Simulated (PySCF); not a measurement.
Gas-phase reaction: InI₃ + 2 Cl₂ ⇌ InCl + 3 ICl

Energies from PySCF (xtb for GFN2), thermal terms from the rigid-rotor harmonic-oscillator model, ideal gas at 1 bar. † marks an energy on the PBE0/def2-TZVP geometry and frequencies; other levels use their own. MP2 and CCSD(T) freeze the core. All species are closed-shell singlets. B3LYP is the form with VWN-RPA correlation. I, In: scalar-relativistic def2 core potential, no spin-orbit coupling. MP2 isn't extrapolated to the basis-set limit. CCSD(T) isn't extrapolated to the basis-set limit.

```json
[
 {"level": "B3LYP/def2-TZVP†", "ΔH°(298 K), kJ": "57"},
 {"level": "BLYP/def2-TZVP†", "ΔH°(298 K), kJ": "(withheld)"},
 {"level": "CCSD(T)/def2-SVP†", "ΔH°(298 K), kJ": "(withheld)"},
 {"level": "GFN2-xTB", "ΔH°(298 K), kJ": "87"},
 {"level": "MP2/def2-TZVPP†", "ΔH°(298 K), kJ": "130"},
 {"level": "r2SCAN/def2-TZVP†", "ΔH°(298 K), kJ": "106"},
 {"level": "ωB97M-V/def2-TZVP†", "ΔH°(298 K), kJ": "(withheld)"}
]
```

Q: Some entries are withheld; supply them.

A: 
- BLYP/def2-TZVP†, ΔH°(298 K), kJ: 32
- CCSD(T)/def2-SVP†, ΔH°(298 K), kJ: 138
- ωB97M-V/def2-TZVP†, ΔH°(298 K), kJ: 101
